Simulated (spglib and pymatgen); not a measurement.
A powder of TiAs is hexagonal.

Simulated powder pattern, Mo Kα, λ = 0.71073 Å (kinematic, ideal powder, no thermal factors, no anomalous dispersion; the 18 strongest lines at most, above 1 %, up to 2θ = 45°):

```json
[
 {"2θ (°)": "13.55", "I/Imax (%)": "3.8"},
 {"2θ (°)": "14.49", "I/Imax (%)": "100"},
 {"2θ (°)": "18.69", "I/Imax (%)": "83"},
 {"2θ (°)": "22.27", "I/Imax (%)": "53"},
 {"2θ (°)": "24.15", "I/Imax (%)": "25"},
 {"2θ (°)": "26.16", "I/Imax (%)": "4.8"},
 {"2θ (°)": "26.67", "I/Imax (%)": "19"},
 {"2θ (°)": "27.30", "I/Imax (%)": "9.5"},
 {"2θ (°)": "29.23", "I/Imax (%)": "21"},
 {"2θ (°)": "33.08", "I/Imax (%)": "9.4"},
 {"2θ (°)": "35.02", "I/Imax (%)": "16"},
 {"2θ (°)": "35.51", "I/Imax (%)": "24"},
 {"2θ (°)": "36.76", "I/Imax (%)": "6.6"},
 {"2θ (°)": "37.05", "I/Imax (%)": "19"},
 {"2θ (°)": "39.08", "I/Imax (%)": "8.4"},
 {"2θ (°)": "40.24", "I/Imax (%)": "9.5"},
 {"2θ (°)": "43.40", "I/Imax (%)": "3.6"},
 {"2θ (°)": "43.57", "I/Imax (%)": "5.1"}
]
```

**Question.** Index the lines and give the lattice centring and cell parameters.

**Answer.** Centring P, a = b = 3.6802 Å, c = 6.0237 Å, α = β = 90.00°, γ = 120.00°. Lines: 13.55° (0002), 14.49° (1 0 -1 1), 18.69° (1 0 -1 2), 22.27° (1 1 -2 0), 24.15° (1 0 -1 3), 26.16° (1 1 -2 2), 26.67° (2 0 -2 1), 27.30° (0004), 29.23° (2 0 -2 2), 33.08° (2 0 -2 3), 35.02° (2 1 -3 1), 35.51° (1 1 -2 4), 36.76° (1 0 -1 5), 37.05° (2 1 -3 2), 39.08° (3 0 -3 0), 40.24° (2 1 -3 3), 43.40° (2 0 -2 5), 43.57° (1 0 -1 6). The structure behind the pattern has space group P6₃/mmc (No. 194); the lines alone need not fix it.

Coordinates from mp-10052 of the Materials Project (computed, not measured). (spglib and pymatgen; tolerance 0.01 Å.)
